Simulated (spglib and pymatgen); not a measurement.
```cif
data_C12Br8O12Ru4
_chemical_formula_sum 'Ru4 C12 Br8 O12'
_space_group_name_H-M_alt 'C2/m'
_space_group_IT_number 12
_space_group_name_Hall '-C 2y'
_cell_length_a 10.87586
_cell_length_b 7.50392
_cell_length_c 9.56670
_cell_angle_alpha 90.000
_cell_angle_beta 106.358
_cell_angle_gamma 90.000
loop_
_atom_site_label
_atom_site_type_symbol
_atom_site_symmetry_multiplicity
_atom_site_Wyckoff_symbol
_atom_site_fract_x
_atom_site_fract_y
_atom_site_fract_z
_atom_site_occupancy
Ru1 Ru 4 i 0.06340 0.00000 0.21129 1
C1 C 8 j 0.09374 0.18481 0.35225 1
C2 C 4 i 0.23777 0.00000 0.20239 1
Br1 Br 4 i 0.17104 0.00000 0.77447 1
Br2 Br 4 g 0.00000 0.23726 0.00000 1
O1 O 4 i 0.34439 0.00000 0.20554 1
O2 O 8 j 0.10928 0.30054 0.43460 1
```

Q: How many optical modes are there at Γ, of which symmetry, and which show in IR and Raman spectra?

A: Point group 2/m, 18 atoms in the primitive cell, 54 modes. Γ = 15Ag + 12Bg + 11Au + 16Bu. Acoustic: Au + 2Bu. IR active: 10Au + 14Bu. Raman active: 15Ag + 12Bg. Silent: none. (Labels as in phonopy's character tables, standard setting.)

Structure: Materials Project mp-649950, relaxed with DFT. Worked out with spglib and pymatgen to 0.01 Å.
